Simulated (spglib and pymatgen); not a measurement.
Consider the following.

```
Ba3Bi2RuO9
1.0
    6.10968     0.00000     0.00000
    0.04040     8.67189     0.00000
    3.01599     4.24027     9.18482
Ba Bi Ru O
6 4 2 18
Direct
  0.82690   0.07390   0.34060
  0.17310   0.92610   0.65940
  0.49850   0.75490   0.00310
  0.50150   0.24510   0.99690
  0.16770   0.41290   0.66260
  0.83230   0.58710   0.33740
  0.66870   0.66810   0.66380
  0.33130   0.33190   0.33620
  0.00000   0.00000   0.00000
  0.00000   0.50000   0.00000
  0.66620   0.16600   0.66800
  0.33380   0.83400   0.33200
  0.11870   0.37590   0.18640
  0.88130   0.62410   0.81360
  0.78250   0.05220   0.83910
  0.21750   0.94780   0.16090
  0.45020   0.72120   0.50150
  0.54980   0.27880   0.49850
  0.98210   0.26750   0.97670
  0.01790   0.73250   0.02330
  0.64900   0.94930   0.64370
  0.35100   0.05070   0.35630
  0.31570   0.61290   0.31440
  0.68430   0.38710   0.68560
  0.35090   0.57020   0.85660
  0.64910   0.42980   0.14340
  0.99020   0.22910   0.53710
  0.00980   0.77090   0.46290
  0.65820   0.89910   0.19620
  0.34180   0.10090   0.80380
```

Question: Determine the space group and list the independent atoms.

Answer: Triclinic, point group -1, Pearson symbol aP30; the primitive cell holds 30 atoms. Sites, in one of the equivalent choices of origin:

Space group P-1 (No. 2); a = 6.110 Å, b = 8.672 Å, c = 10.556 Å, α = 66.23°, β = 73.40°, γ = 89.73°

| atom | site | symmetry | x | y | z |
|---|---|---|---|---|---|
| Ba | 2i | 1 | 0.8269 | 0.0739 | 0.3406 |
| Ba | 2i | 1 | 0.4985 | 0.7549 | 0.0031 |
| Ba | 2i | 1 | 0.1677 | 0.4129 | 0.6626 |
| Bi | 2i | 1 | 0.3313 | 0.3319 | 0.3362 |
| Bi | 1a | -1 | 0.0000 | 0.0000 | 0.0000 |
| Bi | 1c | -1 | 0.0000 | 0.5000 | 0.0000 |
| Ru | 2i | 1 | 0.3338 | 0.8340 | 0.3320 |
| O | 2i | 1 | 0.1187 | 0.3759 | 0.1864 |
| O | 2i | 1 | 0.2175 | 0.9478 | 0.1609 |
| O | 2i | 1 | 0.5498 | 0.2788 | 0.4985 |
| O | 2i | 1 | 0.0179 | 0.7325 | 0.0233 |
| O | 2i | 1 | 0.3510 | 0.0507 | 0.3563 |
| O | 2i | 1 | 0.3157 | 0.6129 | 0.3144 |
| O | 2i | 1 | 0.6491 | 0.4298 | 0.1434 |
| O | 2i | 1 | 0.0098 | 0.7709 | 0.4629 |
| O | 2i | 1 | 0.3418 | 0.1009 | 0.8038 |

The structure is the DFT-relaxed one (GGA, GGA+U or r2SCAN) of Materials Project entry mp-1228299. Analysis: spglib and pymatgen, 0.01 Å.
